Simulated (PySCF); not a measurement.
Computed shifts of a molecule C2H5NO2Si, PBE0/pcSseg-1 run with PySCF, GIAO, gas phase, atoms alike by connectivity averaged where their shifts nearly agree, in ppm (number of nuclei): ²⁹Si: -17.0 (1). ¹³C: 178.2 (1), 99.4 (1). ¹⁵N: 474.7 (1). ¹H: 8.81 (1), 6.10 (2), 5.18 (1), 2.05 (1). References: ¹⁷O against H2O (σ = 334.2 ppm); ²⁹Si against TMS (σ = 352.7 ppm); ¹³C against TMS (σ = 186.3 ppm); ¹⁵N against NH3 (σ = 267.4 ppm); ¹H against TMS (σ = 31.56 ppm), references at their B3LYP-D3(BJ)/def2-TZVP geometries, non-relativistic. Geometry optimised at ωB97X-D3(BJ)/def2-SVP. One conformer was computed; it need not be the lowest.

Q: Identify the compound among the candidates.
(A) N#CC[SiH](O)O
(B) C[Si@@]1(O)N=CO1
(C) N[SiH]1OC=CO1
(D) O[Si@@H]1C=NCO1

A: D, O[Si@@H]1C=NCO1
